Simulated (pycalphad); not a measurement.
CALPHAD calculation (pycalphad, COST 507 light-alloy database (1999)), 1 atm. The database dates from 1999; later assessments differ in places, in temperatures and in the compounds included. Diffusion is slow at the low end, where real alloys seldom reach equilibrium.

**Question.** How does the equilibrium phase assembly of Zr-1.186Al (wt.%) change on cooling from 2027 °C to 227 °C?

**Answer.** 
| T (°C) | phases above | phases below |
|---|---|---|
| 1806.0 | liquid | bcc + liquid |
| 1705.3 | bcc + liquid | bcc |
| 893.3 | bcc | bcc + hcp |
| 887.5 | bcc + hcp | hcp |
| 517.4 | hcp | ALZR3 + hcp |
Changes were sought between steps of 75 K, so a narrower field can be missed.

Database names, with the compositions (at.%) that they take in these runs: ALZR3: Zr 75 Al 25.
